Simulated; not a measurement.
Worked example: self-consistent single point of a (001) slab of BaSi2 (parent structure as set up here; 6 atoms in the cell) in the unnamed code.

Computed with PBE (plane waves, PAW; the unnamed code).

The change in words: vacuum of 5 angstrom (first run: 10 Å). Reference geometry:
```
CELL_PARAMETERS angstrom
      4.08639     0.00000     0.00000
     -2.04320     3.53892     0.00000
      0.00000     0.00000    16.63690
ATOMIC_POSITIONS crystal
  Ba 0.00000 0.00000 0.43351
  Ba 0.00000 0.00000 0.69946
  Si 0.33333 0.66667 0.30054
  Si 0.66667 0.33333 0.30054
  Si 0.33333 0.66667 0.56649
  Si 0.66667 0.33333 0.56649
```

Reference input (self-consistent single point, DFT, PBE, plane waves, default PAW files): kpoints.mp_grid.grid = 6 6 1; hamiltonian.xc = pbe; hamiltonian.pseudopotentials = {kind: paw} (the program's default PAW files); scf.occupations.method = cold; scf.occupations.width = 0.136 eV. This run's input differs from it in these lines:

Input for the unnamed code:
```diff
@@ -4,10 +4,10 @@
     - [-2.04319600, 3.53891900, 0.00000000]
-    - [0.00000000, 0.00000000, 16.63690000]
+    - [0.00000000, 0.00000000, 11.63689200]
   atoms:
-    - { symbol: Ba, position: [0.00000000, 0.00000000, 0.43351200] }
-    - { symbol: Ba, position: [0.00000000, 0.00000000, 0.69946300] }
-    - { symbol: Si, position: [0.33333300, 0.66666700, 0.30053700] }
-    - { symbol: Si, position: [0.66666700, 0.33333300, 0.30053700] }
-    - { symbol: Si, position: [0.33333300, 0.66666700, 0.56648800] }
-    - { symbol: Si, position: [0.66666700, 0.33333300, 0.56648800] }
+    - { symbol: Ba, position: [0.00000000, 0.00000000, 0.40494400] }
+    - { symbol: Ba, position: [0.00000000, 0.00000000, 0.78516600] }
+    - { symbol: Si, position: [0.33333300, 0.66666700, 0.21483400] }
+    - { symbol: Si, position: [0.66666700, 0.33333300, 0.21483400] }
+    - { symbol: Si, position: [0.33333300, 0.66666700, 0.59505600] }
+    - { symbol: Si, position: [0.66666700, 0.33333300, 0.59505600] }
 kpoints:
```

Output (repeated stretches shortened):

```
SCF iter   1: F=—  HF=-14442.955718 eV  |F-HF|=—  |Δ(HF+E_count)|=         —  Δρ=1.21e-2  dr2=6.33e0  ethr=1.77e-3  ⟨swp⟩=10.3  Hψ=1126  notcnv=0
all-band conjugate gradients solve this SCF's bands
preconditioner: auto → LDOS
SCF iter   2: F=—  HF=-14442.606955 eV  |F-HF|=—  |Δ(HF+E_count)|=   3.49e-1  S|Δr|=    0.00e0  Δρ=6.95e-3  dr2=3.46e-1  ethr=1.77e-3  ⟨swp⟩=3.0  Hψ=321  notcnv=0  defer=4
   [... lines left out ...]
SCF iter   7: F=—  HF=-14442.561107 eV  |F-HF|=—  |Δ(HF+E_count)|=   4.98e-5  S|Δr|=    0.00e0  Δρ=3.12e-5  dr2=5.36e-6  ethr=2.60e-7  ⟨swp⟩=2.3  Hψ=253  notcnv=0  defer=4
SCF iter   8: F=—  HF=-14442.561110 eV  |F-HF|=—  |Δ(HF+E_count)|=   2.79e-6  S|Δr|=    0.00e0  Δρ=1.06e-5  dr2=8.64e-7  ethr=1.49e-8  ⟨swp⟩=2.0  Hψ=255  notcnv=0  defer=4
SCF iter   9: F=-14442.561110 eV  HF=-14442.561110 eV  |F-HF|=2.31e-8  |Δ(HF+E_count)|=   2.85e-7  S|Δr|=    0.00e0  Δρ=3.02e-6  dr2=6.58e-8  ethr=2.78e-10  ⟨swp⟩=9.3  Hψ=983  notcnv=0
SCF 1 converged in 9 iterations: F = -14442.561110 eV  dr2 = 6.58e-8
Stability not checked (fill_not_monotonic)
Free energy (F): -14442.561110 eV
Internal energy: -14442.564121 eV  (E = F + TS)
E sigma→0 (E₀):  -14442.562114 eV
Entropy (-TS):   0.003012 eV (0.502 meV/atom)
Fermi energy:    7.675042 eV
--- Forces (eV/Å), atoms counted from 1 ---
  atom   1  Ba    -0.00000000     0.00000000     0.01323475
  atom   2  Ba     0.00000000     0.00000000     1.15961308
  atom   3  Si     0.00000000    -0.00000000    -0.83503158
  atom   4  Si     0.00000000     0.00000000    -0.83503158
  atom   5  Si     0.00000000     0.00000000     0.24876592
  atom   6  Si     0.00000000    -0.00000000     0.24876592
--- Stress (GPa, compression-positive) ---
        4.407381       0.000000      -0.000000
       -0.000000       4.407381       0.000000
        0.000000      -0.000000       7.360289
  P = ⅓ Tr σ = 5.3917 GPa (53.917 kbar)
  The stress holds the Pulay correction. Without it, at fixed plane waves, as pw.x and ABINIT print it: P = 5.3805 GPa
```

The run converged in 9 iterations. Against the reference run the free energy goes down by 37.1 meV/atom and the largest force goes from 0.994 to 1.160 eV/Å.

The starting cell was generated: these elements placed on a structure prototype, without a prior relaxation; it need not be a known phase or ordering of this composition. The slab is cut from that crystal, and its faces are unrelaxed. Spin polarisation is off, though cut faces can carry moments; the slab shows no gap. The two faces of this cut differ, and no dipole correction was used. Forces in this geometry exceed 1 eV/Å.
